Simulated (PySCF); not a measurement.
Gas-phase reaction: 4 GeF2 + 2 O ⇌ 2 GeF4 + Ge2O2

Method: PySCF energies (xtb for GFN2) plus ideal-gas RRHO corrections (1 bar). † marks an energy on the PBE0/def2-TZVP geometry and frequencies; other levels use their own. CCSD(T) freezes the core. Open shells (unrestricted): O (multiplicity 3, electronic degeneracy 9); the rest are closed-shell singlets. GFN2 has no spin-polarisation term. Spin-orbit splitting is ignored; it lowers the true energy and changes the entropy of O. B3LYP is the form with VWN-RPA correlation. Ge: all electrons, no relativistic terms. Ge2O2: computed as isolated molecules; such fragments, hydroxides, amides, oligomers or adducts are transient or little studied in the gas. CCSD(T) isn't extrapolated to the basis-set limit; its ΔH°(298 K) is -999.8 kJ in def2-SVP and -1085.8 kJ in def2-TZVPP. The harmonic model lacks anharmonicity and excited electronic states, which grow with temperature; levels with a mode under 35 cm⁻¹ are left out.

ΔH° and ΔS° at 298 K: B3LYP/def2-TZVP† -952 kJ, -504 J/K; CCSD(T)/def2-SVP† -1000 kJ, -504 J/K; GFN2-xTB -1123 kJ, -485 J/K; M06-2X/def2-TZVP† -1134 kJ, -504 J/K.

Problem. With the heat capacities included, give log10 K (1 bar) at 500, 600, 800, 1200, 2000 K from B3LYP/def2-TZVP†, CCSD(T)/def2-SVP†, GFN2-xTB, M06-2X/def2-TZVP†.

Solution. 
```
T (K)  B3LYP/def2-TZVP†  CCSD(T)/def2-SVP†  GFN2-xTB  M06-2X/def2-TZVP†
-----  ----------------  -----------------  --------  -----------------
500                73.1               78.1      92.0               92.2
600                56.6               60.8      72.5               72.5
800                35.9               39.1      48.2               47.9
1200               15.4               17.5      24.0               23.4
2000               -0.8                0.5       4.9                4.0
```
